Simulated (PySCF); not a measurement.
Gas-phase reaction: 4 SnH2F2 + C2H4 + 2 C → 4 SnH2 + 2 CH2FCF3

Energies from PySCF (xtb for GFN2), thermal terms from the rigid-rotor harmonic-oscillator model, ideal gas at 1 bar. † marks an energy on the PBE0/def2-TZVP geometry and frequencies; other levels use their own. MP2 freezes the core. Open shells (unrestricted): C (multiplicity 3); the rest are closed-shell singlets. GFN2 has no spin-polarisation term. Spin-orbit splitting is ignored; it lowers the true energy and changes the entropy of C. Sn: scalar-relativistic def2 core potential, no spin-orbit coupling. SnH2F2, SnH2: computed as isolated molecules; such fragments, hydroxides, amides, oligomers or adducts are transient or little studied in the gas. MP2 isn't extrapolated to the basis-set limit.

ωB97M-V/def2-TZVP† gives ΔH°(298 K) = -495 kJ.

**Question.** What do MP2/def2-TZVPP†, MP2/def2-SVP†, GFN2-xTB give?

**Answer.** MP2/def2-TZVPP†: -435 kJ; MP2/def2-SVP†: -500 kJ; GFN2-xTB: -1627 kJ. For scale, ΔH°(298 K) is -495 kJ at this level, -462 kJ at ωB97X-V/def2-TZVP†, and runs from -1627 to -148 kJ over the 18 levels computed.
